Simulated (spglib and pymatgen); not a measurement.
Space group C2/m (No. 12); a = 13.8765 Å, b = 7.6998 Å, c = 7.3628 Å, α = γ = 90.00°, β = 104.78°

```tsv
atom	site	symmetry	x	y	z
K	4i	m	0.1077	0.0000	0.7681
K	4i	m	0.3578	0.0000	0.1484
V	8j	1	0.1458	0.2536	0.3179
O	8j	1	0.0256	0.2870	0.2809
F	4i	m	0.1398	0.0000	0.3767
F	4i	m	0.1857	0.5000	0.2734
F	8j	1	0.3089	0.2148	0.4037
F	8j	1	0.1650	0.2006	0.0773
```

How many optical modes are there at Γ, of which symmetry, and which show in IR and Raman spectra?

Point group 2/m, 24 atoms in the primitive cell, 72 modes. Γ = 20Ag + 16Bg + 16Au + 20Bu. Acoustic: Au + 2Bu. IR active: 15Au + 18Bu. Raman active: 20Ag + 16Bg. Silent: none. (Labels as in phonopy's character tables, standard setting.)

Which tensor components does the point group allow?


| Item | Result |
|---|---|
| Point group | 2/m |
| Centre of inversion | yes |
| Chiral (Sohncke) group | no |
| Spontaneous polarisation | forbidden |
| Dielectric tensor | 4 independent; non-zero ε11, ε22, ε33, ε13 |
| Piezoelectric tensor | all zero |
| Elastic tensor | 13 independent; non-zero C11, C12, C13, C15, C22, C23, C25, C33, C35, C44, C46, C55, C66 |

(Cartesian frame: b along y, a along x; Voigt indices.)

Structure: Materials Project mp-1192089, relaxed with DFT. Worked out with spglib and pymatgen to 0.01 Å.
